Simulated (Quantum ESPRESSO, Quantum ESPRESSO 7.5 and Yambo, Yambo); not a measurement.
## A GW chain in Yambo: PbSe2 (1T monolayer)

Wanted: ground state, empty states, screening and self-energy for PbSe2 (1T monolayer).

Main program and level: Quantum ESPRESSO 7.5 and Yambo 5.3.0; PBE and many-body steps on it, plane waves.

Report form: the programs' logs are mostly left out.

## Step 1: Set-up

The cell holds 3 atoms: 1 Pb and 2 Se. Its edges and angles: a = 4.012 Å, b = 4.012 Å, c = 16.000 Å, α = 90.0°, β = 90.0°, γ = 120.0°. Vacuum lies along c.

The structure was relaxed with PBE. The runs that relaxed it are not among those shown. Spin-orbit coupling is left out unless a step names it.

## Step 2: Ground state

This step: Quantum ESPRESSO 7.5; DFT, PBE, plane waves, norm-conserving pseudopotentials.

The ground-state density comes first.

Input file pw.in:

```
&control
  calculation = 'scf'
  prefix = 'x'
  outdir = 'o'
  pseudo_dir = 'pseudo'
/
&system
  ibrav = 0
  nat = 3
  ntyp = 2
  ecutwfc = 104.0
  nbnd = 40
  force_symmorphic = .true.
/
&electrons
  conv_thr = 1e-10
  electron_maxstep = 80
  mixing_beta = 0.5
/
ATOMIC_SPECIES
  Pb 207.2 Pb.upf
  Se 78.971 Se.upf
CELL_PARAMETERS angstrom
  4.0116746663 -0.0000000001 0.0000000000
  -2.0058373331 3.4742121728 0.0000000000
  0.0000000000 0.0000000000 16.0000000000
ATOMIC_POSITIONS crystal
  Pb 0.0000000000 0.0000000000 0.5000000000
  Se 0.3333333333 0.6666666667 0.6045323783
  Se 0.6666666667 0.3333333333 0.3954676217
K_POINTS automatic
  9 9 1 0 0 0
```

Launch:

```sh
$ OMP_NUM_THREADS=1 mpirun -n 4 pw.x -nk 4 -in pw.in > pw.out
```

The job ended after 71 s (4 MPI ranks of Arm Neoverse V1, shared host; peak memory 1.2 GiB; 4.8 min of CPU time).

This step gave:

```
total energy               : -24117.8151 eV
gap                        : 0.1690 eV
k of the valence top       : 0, 0.1111, 0
k of the conduction bottom : 0, 0.4444, 0
least direct gap           : 0.4064 eV
```

The gap is indirect, with the least direct gap 0.24 eV higher.

## Step 3: Bands along the symmetry lines

Levels along a band path, at the cheap level, show where the edges lie and whether the meshes to come will hold them.

Input file pw.in:

```
&control
  calculation = 'bands'
  prefix = 'x'
  outdir = 'o'
  pseudo_dir = 'pseudo'
/
&system
  ibrav = 0
  nat = 3
  ntyp = 2
  ecutwfc = 104.0
  nbnd = 41
  force_symmorphic = .true.
/
&electrons
  conv_thr = 1e-9
  electron_maxstep = 80
  diago_full_acc = .true.
  diago_thr_init = 5e-6
/
ATOMIC_SPECIES
  Pb 207.2 Pb.upf
  Se 78.971 Se.upf
CELL_PARAMETERS angstrom
  4.0116746663 -0.0000000001 0.0000000000
  -2.0058373331 3.4742121728 0.0000000000
  0.0000000000 0.0000000000 16.0000000000
ATOMIC_POSITIONS crystal
  Pb 0.0000000000 0.0000000000 0.5000000000
  Se 0.3333333333 0.6666666667 0.6045323783
  Se 0.6666666667 0.3333333333 0.3954676217
K_POINTS crystal
  25
  0.00000000 0.00000000 0.00000000 1
  0.06250000 0.00000000 0.00000000 1
  0.12500000 0.00000000 0.00000000 1
  0.18750000 0.00000000 0.00000000 1
  0.25000000 0.00000000 0.00000000 1
  0.31250000 0.00000000 0.00000000 1
  0.37500000 0.00000000 0.00000000 1
  0.43750000 0.00000000 0.00000000 1
  0.50000000 0.00000000 0.00000000 1
  0.47916667 0.04166667 0.00000000 1
  0.45833333 0.08333333 0.00000000 1
  0.43750000 0.12500000 0.00000000 1
  0.41666666 0.16666666 0.00000000 1
  0.39583333 0.20833333 0.00000000 1
  0.37500000 0.25000000 0.00000000 1
  0.35416666 0.29166666 0.00000000 1
  0.33333333 0.33333333 0.00000000 1
  0.29166666 0.29166666 0.00000000 1
  0.25000000 0.25000000 0.00000000 1
  0.20833333 0.20833333 0.00000000 1
  0.16666666 0.16666666 0.00000000 1
  0.12500000 0.12500000 0.00000000 1
  0.08333333 0.08333333 0.00000000 1
  0.04166667 0.04166667 0.00000000 1
  0.00000000 0.00000000 0.00000000 1
```

Elapsed: 35 s, on 4 MPI ranks; peak memory 0.92 GiB; 2.3 min of CPU time.

This step gave:

| Property | Result |
| --- | --- |
| gap | 0.1315 eV |
| k of the valence top | 0.125, 0, 0 |
| k of the conduction bottom | 0.5, 0, 0 |
| least direct gap | 0.3769 eV |

The gap is 0.131 eV, −0.038 eV from the run before at this level.

Electronic bands along the path, in eV, zero at the top of the highest filled band:

| point | band 32 | band 33 | band 34 | band 35 | band 36 | band 37 | band 38 | band 39 |
| --- | --- | --- | --- | --- | --- | --- | --- | --- |
| Γ | -0.48 | -0.48 | -0.01 | -0.01 | 0.60 | 2.96 | 4.58 | 4.58 |
| halfway | -1.61 | -1.32 | -0.73 | -0.08 | 0.94 | 3.81 | 5.20 | 5.27 |
| M | -2.05 | -1.88 | -0.60 | -0.25 | 0.13 | 3.90 | 5.23 | 5.46 |
| halfway | -2.57 | -2.22 | -0.69 | -0.58 | 0.69 | 4.67 | 5.03 | 5.55 |
| K | -3.08 | -2.76 | -0.70 | -0.70 | 0.87 | 4.93 | 4.93 | 6.21 |
| halfway | -2.37 | -1.29 | -0.73 | -0.42 | 1.14 | 4.53 | 4.65 | 5.34 |
| Γ | -0.48 | -0.48 | -0.01 | -0.01 | 0.60 | 2.96 | 4.58 | 4.58 |

## Step 4: Empty states on the mesh, 6×6×1 mesh, 87 bands

The sums over transitions need many empty states on a uniform mesh; this step solves for them.

Input file pw.in:

```
&control
  calculation = 'nscf'
  prefix = 'x'
  outdir = 'o'
  pseudo_dir = 'pseudo'
/
&system
  ibrav = 0
  nat = 3
  ntyp = 2
  ecutwfc = 104.0
  nbnd = 87
  force_symmorphic = .true.
/
&electrons
  conv_thr = 1e-9
  electron_maxstep = 80
  diago_full_acc = .true.
  diago_thr_init = 5e-6
/
ATOMIC_SPECIES
  Pb 207.2 Pb.upf
  Se 78.971 Se.upf
CELL_PARAMETERS angstrom
  4.0116746663 -0.0000000001 0.0000000000
  -2.0058373331 3.4742121728 0.0000000000
  0.0000000000 0.0000000000 16.0000000000
ATOMIC_POSITIONS crystal
  Pb 0.0000000000 0.0000000000 0.5000000000
  Se 0.3333333333 0.6666666667 0.6045323783
  Se 0.6666666667 0.3333333333 0.3954676217
K_POINTS automatic
  6 6 1 0 0 0
```

Wall time 45 s (4 MPI ranks); peak memory 1.3 GiB; 3 min of CPU time.

Numbers from this step:

- gap: 0.1464 eV
- k of the valence top: 0, 0, 0
- k of the conduction bottom: 0, -0.5, 0
- least direct gap: 0.3769 eV
- k points computed: 7
- lowest point of the top converged band, above the valence top: 22.32 eV

On this mesh the gap is 0.146 eV.

## Step 5: Conversion and set-up

This step: Yambo 5.3.0; conversion and set-up on PBE, plane waves, norm-conserving pseudopotentials.

The states are converted to the many-body program's format and the q mesh is built.

Launch:

```sh
$ (cd o/x.save; p2y > p2y.log; mv SAVE ../..); yambo > setup.log
```

## Step 6: Screening and self-energy, 6×6×1 mesh, 87 bands, screening to 68 eV

G0W0 replaces the xc potential by the self-energy, built once from these orbitals. Only a window of levels is corrected, while the sums run over the empty bands that the input names.

This step: G0W0 on PBE, plane waves, norm-conserving pseudopotentials.

Input file gw1.in:

```
HF_and_locXC
gw0
dyson
ppa
em1d
rim_cut
rim_w
RandQpts= 3000000
RandGvec= 100 RL
CUTGeo= "slab z"
RandGvecW= 9 RL
EXXRLvcs= 104 Ry
VXCRLvcs= 416 Ry
Chimod= "HARTREE"
% BndsRnXp
 1 | 87 |
%
NGsBlkXp= 5 Ry
% LongDrXp
 1 | 1 | 0 |
%
% GbndRnge
 1 | 87 |
%
DysSolver= "n"
ExtendOut
PPAPntXp= 27.21138 eV
% QPkrange
 1 | 1 | 34 | 37 |
 4 | 4 | 34 | 37 |
%
```

Launch:

```sh
$ OMP_NUM_THREADS=1 mpirun -n 4 yambo -F gw1.in -J gw1 -C gw1 > gw1.log
```

Numbers from this step:

* G0W0 gap on the points computed: 0.7677 eV
* starting gap on the mesh: 0.1464 eV
* k of the valence top: 0, 0, 0
* k of the conduction bottom: 0, -0.5, 0
* least direct G0W0 gap on the computed points: 1.071 eV
* Z at the valence top: 0.6990
* Z at the conduction bottom: 0.7090

The gap on the mesh goes from 0.15 eV to 0.77 eV, a correction of +0.62 eV. The start differs from the 0.17 eV found before because the two sample other k points.

Limits: finite bands, cutoff and mesh; model gap, bands may invert with spin-orbit coupling; no spin-orbit coupling. v1 is the top filled band, c1 the lowest empty one. The levels before and after the correction (eV, zero at the valence-band top of each column):

|  | conduction bottom | valence top |
| --- | --- | --- |
| Kohn-Sham | 0.15 | 0.00 |
| G0W0 | 0.77 | 0.00 |

|  | level | energy (eV) |
| --- | --- | --- |
| Kohn-Sham | Γ v2-v1 | 0.000 |
| Kohn-Sham | Γ c1 | 0.616 |
| Kohn-Sham | Γ c2 | 2.975 |
| Kohn-Sham | (0 -0.5 0) v2 | -0.585 |
| Kohn-Sham | (0 -0.5 0) v1 | -0.230 |
| Kohn-Sham | (0 -0.5 0) c1 | 0.146 |
| Kohn-Sham | (0 -0.5 0) c2 | 3.919 |
| G0W0 | Γ v2-v1 | 0.000 |
| G0W0 | Γ c1 | 1.262 |
| G0W0 | Γ c2 | 3.418 |
| G0W0 | (0 -0.5 0) v2 | -0.750 |
| G0W0 | (0 -0.5 0) v1 | -0.304 |
| G0W0 | (0 -0.5 0) c1 | 0.768 |
| G0W0 | (0 -0.5 0) c2 | 4.436 |

## Step 7: Where the time went

Times are wall times on the hardware named with each run, good to a factor of about two.

| step | time | memory (GiB) |
| --- | --- | --- |
| ground state | 71 s | 1.2 |
| bands along the symmetry lines | 35 s | 0.92 |
| empty states on the mesh | 45 s | 1.3 |

## Step 8: Outcome

* PBE gap: 0.13 eV, indirect
* G0W0 gap on the mesh: 0.77 eV
* GW settings: 6×6×1 mesh, 87 bands, screening to 68 eV, Godby-Needs plasmon pole
* known limits: not at the basis limit; model gap, bands may invert with spin-orbit coupling; no spin-orbit coupling

In words: G0W0 moves the gap on the mesh from 0.15 eV to 0.77 eV (+0.62 eV), with Z of 0.70 and 0.71 at the edges. Only 2 of the mesh's irreducible points were corrected, so a valley elsewhere could overtake. The dearest step here is «screening and self-energy». Bands and cutoff are finite, so the gap is not at the basis limit. The miss can reach some tenths of an eV and take either sign; the mesh is an error of its own. In the G0W0 run levels were corrected at 2 k points alone, so a gap called «on the mesh» is the least over those, and an edge elsewhere would be missed. With atoms this heavy and so narrow a gap, spin-orbit coupling can invert the bands. These scalar-relativistic gaps are then model values, not to be set against experiment, and a spin-orbit change taken from DFT can't simply be added.

[Paths, hosts, dates, memory and timing lines, banners, echoed tables and standing remarks are left out of the program output.]

[Logs are printed without paths, hosts, clocks, repeated set-up lines and the standing remarks that a program may print on its own settings, such as how far it seeks lower states.]

[Runs of the session that timed out or met a known fault of the program may be left out.]

[Hosts, paths, dates, database ids (printed as entryN), source tags and the programs' standing remarks are cut or masked in the printed files.]
